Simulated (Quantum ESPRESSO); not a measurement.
Rb$_{2}$LiYF$_{6}$, space group I4/mmm (No. 139):

```xyz
10
Lattice="0.0000 4.4002 4.2695 4.4002 0.0000 4.2695 4.4002 4.4002 0.0000" Properties=species:S:1:pos:R:3 pbc="T T T"
Rb     6.6003     6.6003     6.4042
Rb     2.2001     2.2001     2.1347
Li     4.4002     4.4002     4.2695
Y      0.0000     0.0000     0.0000
F      2.1840     4.4002     4.2695
F      6.6164     4.4002     4.2695
F      4.4002     2.1840     4.2695
F      4.4002     6.6164     4.2695
F      4.4002     4.4002     2.1829
F      4.4002     4.4002     6.3561
```
The cell was made here from a computed Materials Project entry: strained by -2 % along the cube axis and by +1 % across it, atoms relaxed (PBE without dispersion, pw.x of a modified build of Quantum ESPRESSO, symmetry kept). The parent is Rb2LiYF6 in Fm-3m; whether this form has been observed was not checked. Stability against distortions was not tested. The run has no spin polarisation.

| site | Wyckoff letter | site symmetry |
|---|---|---|
| Rb | d | -4m2 |
| Li | b | 4/mmm |
| Y | a | 4/mmm |
| F1 | h | m2m |
| F2 | e | 4mm |

Cores are frozen. Against all-electron runs on small test molecules, this scheme's |Vzz| missed by −6 to +4 % (−29 % in KF) on F.

Question: Where does symmetry force the field gradient to vanish or to be axial, and what does PBE PAW (JTH datasets; density from pw.x of Quantum ESPRESSO, gradients reconstructed from it by a script) give?

Answer: 
| site | by symmetry | Vzz (a.u.) | η_Q |
|---|---|---|---|
| Rb | axial, η = 0 (an axis of order 3 or more) | under 0.02 | – |
| Li | axial, η = 0 (an axis of order 3 or more) | under 0.02 | – |
| Y | axial, η = 0 (an axis of order 3 or more) | under 0.02 | – |
| F1 | η is free | 0.167 | 0.17 |
| F2 | axial, η = 0 (an axis of order 3 or more) | 0.190 | 0.00 |
